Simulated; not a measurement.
# How many bands does the GW gap of Si2WN4 (monolayer) need?, part 2 of 2

How do accuracy and time trade against each other in G0W0 on Si2WN4 (monolayer)?

G0W0 on PBE, plane waves, PAW; PAW set soft_1. Known limits of the many-body steps: not at the basis limit; coarse mesh for a sheet; no spin-orbit coupling.

So far. Step 4 (403 empty bands, screening to 75 eV): Against the run with 9×9×1 mesh, 187 empty bands, screening to 45 eV, PAW set soft_1 files, the gap moves by −0.03 eV.

## Step 5: 741 empty bands, screening to 112.5 eV

Input file input.yaml:

```yaml
crystal:
  lattice:
    - [2.9139583244, 0.0, 0.0]
    - [-1.4569791622, 2.5235619345, 0.0]
    - [0.0, 0.0, 37.2]
  atoms:
    - { symbol: W, position: [0.0, 0.0, 0.5] }
    - { symbol: "N", position: [0.3333333333, 0.6666666667, 0.5337160717] }
    - { symbol: "N", position: [0.3333333333, 0.6666666667, 0.4662839283] }
    - { symbol: Si, position: [0.3333333333, 0.6666666667, 0.5806952339] }
    - { symbol: Si, position: [0.3333333333, 0.6666666667, 0.4193047661] }
    - { symbol: "N", position: [0.6666666667, 0.3333333333, 0.5942480184] }
    - { symbol: "N", position: [0.6666666667, 0.3333333333, 0.4057519816] }
  periodic: [true, true, false]
kpoints:
  mp_grid: { grid: [9, 9, 1] }
hamiltonian:
  xc: pbe
  pseudopotentials: { kind: paw, paw: { folder: soft_1 } }
scf:
  occupations: { method: fixed }
gw:
  n_empty_bands: 741
  ecut_chi: 112.5
  qp_bands: [v2, c2]
  qp_kpoints: band_edges
  screening: { model: contour_deformation }
```

Launch:

```console
$ dft run input.yaml --threads 3 --pin off --max-ram 92160MiB --backend cuda --events-out ev --progress --plain --runs-dir out --devices 1 --max-vram 13GiB
```

Numbers of over 12 decimals in the logs are rounded to 6 here.

Output:

```text
GPUs: using 1 of 1 available (devices: 1).
[...]
GPU FFT provider: cuFFT
GPU libraries: cuBLAS 13.8.2, cuFFT 12.4.0, cuSOLVER 12.3.4
Crystal: 7 atoms, lattice volume = 273.552 Å³
Basis set: ecut = 420 eV, 5309 PW (Γ)
Bands: 28, of which v1, the nominal top of the filled ones, is band 21 counted from 1 (20 counted from 0)
Symmetry: 12 space group operations
[...]
k-points: 12 of 81 (time reversal used)
[...]
1    23     -2.2165   -15.3117    -3.9900   -20.0420  0.7644    -1.4667    -1.4763  root
[...]
11    20     -7.6157   -21.1361     3.1564   -17.1059  0.7592    -8.5050    -8.4894  root
    11    21     -5.4169   -20.6476     0.8124   -19.5198  0.7720    -5.7336    -5.7324  root
    11    22     -3.0645   -16.7697    -3.4237   -20.7773  0.7714    -2.4761    -2.4807  root
    11    23     -0.4997   -15.2363    -5.0778   -21.0490  0.7486     0.2526     0.2351  root
[key lines of the parts left out:]
SCF converged after 10 iterations
Free energy (F): -13200.050639 eV
Fermi energy:    -5.113428 eV
```

Run time: 2.3 min. Hardware: 1 × NVIDIA H100 80GB HBM3 (shared by 6 runs) with 3 threads of AMD EPYC 7R13 (Zen 3), shared host; peak memory 3.3 GiB.

This step gave:

```yaml
bands_summed: 762
plane_waves_in_the_screening_matrix: 791
g0w0_gap_on_the_mesh: 2.960 eV
k_of_the_valence_top: 0, 0, 0
k_of_the_conduction_bottom: 0.3333, 0.3333, 0
starting_gap_on_the_mesh: 2.049 eV
least_direct_g0w0_gap_on_the_computed_points: 3.252 eV
```

Against the run with 9×9×1 mesh, 403 empty bands, screening to 75 eV, PAW set soft_1 files, the gap moves by +0.016 eV.

## Step 6: Changing the k mesh: 6×6×1 mesh, 187 empty bands, screening to 45 eV, PAW set soft_1 files

A second mesh at equal bands and cutoff isolates the sampling error. Bands and cutoff differ from the step before, so it is read against an earlier run that matches them.

Edit input.yaml of step 5 so:

```diff
@@ -15,3 +15,3 @@
 kpoints:
-  mp_grid: { grid: [9, 9, 1] }
+  mp_grid: { grid: [6, 6, 1] }
 hamiltonian:
@@ -22,4 +22,4 @@
 gw:
-  n_empty_bands: 741
-  ecut_chi: 112.5
+  n_empty_bands: 187
+  ecut_chi: 45.0
   qp_bands: [v2, c2]
```

Output:

```text
GPUs: using 1 of 1 available (devices: 1).
[...]
GPU FFT provider: cuFFT
GPU libraries: cuBLAS 13.8.2, cuFFT 12.4.0, cuSOLVER 12.3.4
Crystal: 7 atoms, lattice volume = 273.552 Å³
Basis set: ecut = 420 eV, 5309 PW (Γ)
Bands: 28, of which v1, the nominal top of the filled ones, is band 21 counted from 1 (20 counted from 0)
Symmetry: 12 space group operations
[...]
k-points: 7 of 36 (time reversal used)
[...]
1    23     -2.1916   -15.4415    -3.5657   -20.2328  0.7722    -0.9308    -0.9660  root
[...]
6    20     -7.6164   -21.1410     3.6045   -17.1057  0.7653    -8.0512    -8.0472  root
     6    21     -5.4183   -20.7444     1.4365   -19.5200  0.7779    -5.2068    -5.2062  root
     6    22     -3.0682   -16.6555    -3.0424   -20.7773  0.7780    -1.9664    -1.9888  root
     6    23     -0.5009   -15.2403    -4.6362   -21.0491  0.7550     0.7179     0.6717  root
[key lines of the parts left out:]
SCF converged after 10 iterations
Free energy (F): -13200.048460 eV
Fermi energy:    -5.116804 eV
```

The job ended after 12 s (1 × NVIDIA H100 80GB HBM3 (shared by 6 runs) with 3 threads; peak memory 1.3 GiB; 14 s of CPU time).

This step gave:

```
bands summed                                 : 208
plane waves in the screening matrix          : 215
G0W0 gap on the mesh                         : 2.958 eV
k of the valence top                         : 0, 0, 0
k of the conduction bottom                   : 0.3333, 0.3333, 0
starting gap on the mesh                     : 2.049 eV
least direct G0W0 gap on the computed points : 3.217 eV
```

Against the run with 9×9×1 mesh, 187 empty bands, screening to 45 eV, PAW set soft_1 files, the gap moves by −0.019 eV.

## Step 7: Changing the k mesh: 3×3×1 mesh, 187 empty bands, screening to 45 eV, PAW set soft_1 files

Edit input.yaml of step 6 so:

```diff
@@ -15,3 +15,3 @@
 kpoints:
-  mp_grid: { grid: [6, 6, 1] }
+  mp_grid: { grid: [3, 3, 1] }
 hamiltonian:
```

Output:

```text
GPUs: using 1 of 1 available (devices: 1).
[...]
GPU FFT provider: cuFFT
GPU libraries: cuBLAS 13.8.2, cuFFT 12.4.0, cuSOLVER 12.3.4
Crystal: 7 atoms, lattice volume = 273.552 Å³
Basis set: ecut = 420 eV, 5309 PW (Γ)
Bands: 28, of which v1, the nominal top of the filled ones, is band 21 counted from 1 (20 counted from 0)
Symmetry: 12 space group operations
[...]
k-points: 3 of 9 (time reversal used)
[...]
1    22     -2.1595    -9.1891    -4.3524   -14.3744  0.7709    -1.3041    -1.3266  root
     1    23     -2.1476   -12.6374    -4.1255   -17.6325  0.7585    -1.2515    -1.2781  root
     2    20     -7.6587   -21.0835     3.7876   -17.0773  0.7604    -7.8810    -7.8773  root
     2    21     -5.5335   -21.2341     2.0394   -19.5175  0.7565    -5.2128    -5.2107  root
     2    22     -3.2143   -15.9798    -3.8389   -20.7708  0.7530    -2.2316    -2.2622  root
     2    23     -0.6069   -15.3416    -4.7709   -21.0815  0.7285     0.3731     0.3620  root
[key lines of the parts left out:]
SCF converged after 10 iterations
Free energy (F): -13199.695782 eV
Fermi energy:    -5.251593 eV
```

Run time: 7.1 s. Hardware: 1 × NVIDIA H100 80GB HBM3 (shared by 6 runs) with 3 threads; peak memory 1.1 GiB; 7.6 s of CPU time.

Numbers from this step:

```
bands summed                                 : 208
plane waves in the screening matrix          : 215
G0W0 gap on the mesh                         : 2.638 eV
k of the valence top                         : 0, 0, 0
k of the conduction bottom                   : 0.3333, 0.3333, 0
starting gap on the mesh                     : 2.037 eV
least direct G0W0 gap on the computed points : 2.948 eV
```

Against the run with 6×6×1 mesh, 187 empty bands, screening to 45 eV, PAW set soft_1 files, the gap moves by −0.32 eV.

## Step 8: Changing the k mesh: 12×12×1 mesh, 187 empty bands, screening to 45 eV, PAW set soft_1 files

Edit input.yaml of step 7 so:

```diff
@@ -15,3 +15,3 @@
 kpoints:
-  mp_grid: { grid: [3, 3, 1] }
+  mp_grid: { grid: [12, 12, 1] }
 hamiltonian:
```

Output:

```text
GPUs: using 1 of 1 available (devices: 1).
[...]
GPU FFT provider: cuFFT
GPU libraries: cuBLAS 13.8.2, cuFFT 12.4.0, cuSOLVER 12.3.4
Crystal: 7 atoms, lattice volume = 273.552 Å³
Basis set: ecut = 420 eV, 5309 PW (Γ)
Bands: 28, of which v1, the nominal top of the filled ones, is band 21 counted from 1 (20 counted from 0)
Symmetry: 12 space group operations
[...]
k-points: 19 of 144 (time reversal used)
[...]
1    23     -2.2211   -15.2629    -3.4473   -19.9762  0.7744    -0.9229    -0.9550  root
[...]
18    20     -7.6158   -21.1348     3.5743   -17.1059  0.7687    -8.0742    -8.0704  root
    18    21     -5.4171   -20.6226     1.3158   -19.5197  0.7818    -5.2047    -5.2042  root
    18    22     -3.0645   -16.7988    -2.8990   -20.7773  0.7825    -1.9676    -1.9851  root
    18    23     -0.4999   -15.2354    -4.6208   -21.0490  0.7571     0.7373     0.6929  root
[key lines of the parts left out:]
SCF converged after 11 iterations
Free energy (F): -13200.050893 eV
Fermi energy:    -5.113460 eV
```

It took 60 s on 1 × NVIDIA H100 80GB HBM3 (shared by 6 runs) with 3 threads; peak memory 1.6 GiB; 1.8 min of CPU time.

This step gave:

- bands summed: 208
- plane waves in the screening matrix: 215
- G0W0 gap on the mesh: 2.977 eV
- k of the valence top: 0, 0, 0
- k of the conduction bottom: 0.3333, 0.3333, 0
- starting gap on the mesh: 2.049 eV
- least direct G0W0 gap on the computed points: 3.219 eV

Against the run with 3×3×1 mesh, 187 empty bands, screening to 45 eV, PAW set soft_1 files, the gap moves by +0.34 eV.

## Step 9: Convergence and cost

Times are wall times on 1 × NVIDIA H100 80GB HBM3 (shared by 6 runs) with 3 threads of AMD EPYC 7R13 (Zen 3), shared host, good to a factor of about two.

| mesh | files | frequency | bands summed | cutoff (eV) | start (eV) | G0W0 (eV) | time | host memory (GiB) |
| --- | --- | --- | --- | --- | --- | --- | --- | --- |
| 9×9×1 | PAW set soft_1 | contour deformation | 87 | 22.5 | 2.049 | 3.055 | 12 s | 1.2 |
| 9×9×1 | PAW set soft_1 | contour deformation | 208 | 45 | 2.049 | 2.977 | 27 s | 1.4 |
| 9×9×1 | PAW set soft_1 | contour deformation | 424 | 75 | 2.049 | 2.944 | 44 s | 1.9 |
| 9×9×1 | PAW set soft_1 | contour deformation | 762 | 112.5 | 2.049 | 2.960 | 2.3 min | 3.3 |
| 6×6×1 | PAW set soft_1 | contour deformation | 208 | 45 | 2.049 | 2.958 | 12 s | 1.3 |
| 3×3×1 | PAW set soft_1 | contour deformation | 208 | 45 | 2.037 | 2.638 | 7.1 s | 1.1 |
| 12×12×1 | PAW set soft_1 | contour deformation | 208 | 45 | 2.049 | 2.977 | 60 s | 1.6 |

How the two edges are built up, in eV (the quasiparticle level is the starting level plus Σx plus Σc less Vxc):

| run | edge | start | Σx | Σc | Vxc | Z | QP |
| --- | --- | --- | --- | --- | --- | --- | --- |
| 87 bands | valence top | -5.11 | -20.52 | 1.61 | -19.40 | 0.79 | -4.63 |
| 87 bands | conduction bottom | -3.06 | -16.77 | -2.51 | -20.78 | 0.79 | -1.57 |
| 208 bands | valence top | -5.11 | -20.52 | 1.28 | -19.40 | 0.78 | -4.96 |
| 208 bands | conduction bottom | -3.06 | -16.77 | -2.93 | -20.78 | 0.78 | -1.98 |
| 424 bands | valence top | -5.11 | -20.52 | 1.01 | -19.40 | 0.77 | -5.23 |
| 424 bands | conduction bottom | -3.06 | -16.77 | -3.23 | -20.78 | 0.78 | -2.28 |
| 762 bands | valence top | -5.11 | -20.52 | 0.80 | -19.40 | 0.77 | -5.44 |
| 762 bands | conduction bottom | -3.06 | -16.77 | -3.42 | -20.78 | 0.77 | -2.48 |

## Step 10: What came out

- 87 bands, 22.5 eV: 3.055 eV
- 208 bands, 45 eV: 2.977 eV
- 424 bands, 75 eV: 2.944 eV
- 762 bands, 112.5 eV: 2.960 eV
- mesh and start: 9×9×1, PBE

In words: From 87 to 762 bands the gap moves by −0.09 eV while the time grows 12-fold. Σc changes by −0.82 eV at the valence top and −0.91 eV at the conduction bottom, so the levels themselves move more than the gap between them. The gap turns back along the series, so no limit is drawn from it. On the 6×6×1 mesh in place of 9×9×1 the gap differs by −0.02 eV, of which −0.0003 eV is already in the start. On the 3×3×1 mesh in place of 9×9×1 the gap differs by −0.34 eV, of which −0.01 eV is already in the start. On the 12×12×1 mesh in place of 9×9×1 the gap differs by +0.001 eV, of which +0.00 eV is already in the start. The mesh in the plane is coarse for a sheet; gap and any exciton binding can still move on denser ones. The many-body steps are scalar-relativistic: spin-orbit coupling is not in them.

[Paths, hosts, dates, memory and timing lines, banners, echoed tables and standing remarks are left out of the program output.]

[Logs are printed without paths, hosts, clocks, repeated set-up lines and the standing remarks that a program may print on its own settings, such as how far it seeks lower states.]

[Runs of the session that timed out or met a known fault of the program may be left out.]

[Cells called generated may have been cut or substituted from an entry of the Crystallography Open Database or the Materials Project.]

[Hosts, paths, dates, database ids (printed as entryN), source tags and the programs' standing remarks are cut or masked in the printed files.]
